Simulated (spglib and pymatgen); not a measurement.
## Pr2Ga: a form to analyse

Consider the following.

```
Pr2Ga
1.0
    6.78517     0.00000     0.00000
    0.00000     5.24490     0.00000
    0.00000     0.00000     9.71247
Pr Ga
8 4
Cartesian
  5.47285   1.31123   8.88351
  1.31232   3.93368   0.82896
  4.70490   3.93368   4.02728
  2.08027   1.31123   5.68519
  3.39455   3.93368   7.84292
  3.39062   1.31123   1.86955
  6.78320   1.31123   2.98668
  0.00197   3.93368   6.72579
  4.88871   3.93368   0.91773
  1.89646   1.31123   8.79474
  5.28904   1.31123   5.77397
  1.49613   3.93368   3.93850
```

**Question.** Reduce this cell to its standard setting and name the space group.

**Answer.** Orthorhombic, point group mmm, Pearson symbol oP12; the primitive cell holds 12 atoms. Sites, in one of the equivalent choices of origin:

Space group Pnma (No. 62); a = 6.7852 Å, b = 5.2449 Å, c = 9.7125 Å, α = β = γ = 90.00°

| atom | site | symmetry | x | y | z |
|---|---|---|---|---|---|
| Pr | 4c | .m. | 0.1934 | 0.7500 | 0.0854 |
| Pr | 4c | .m. | 0.4997 | 0.2500 | 0.1925 |
| Ga | 4c | .m. | 0.2205 | 0.7500 | 0.4055 |

Structure: Materials Project mp-623027, relaxed with DFT. (spglib and pymatgen; tolerance 0.01 Å.)
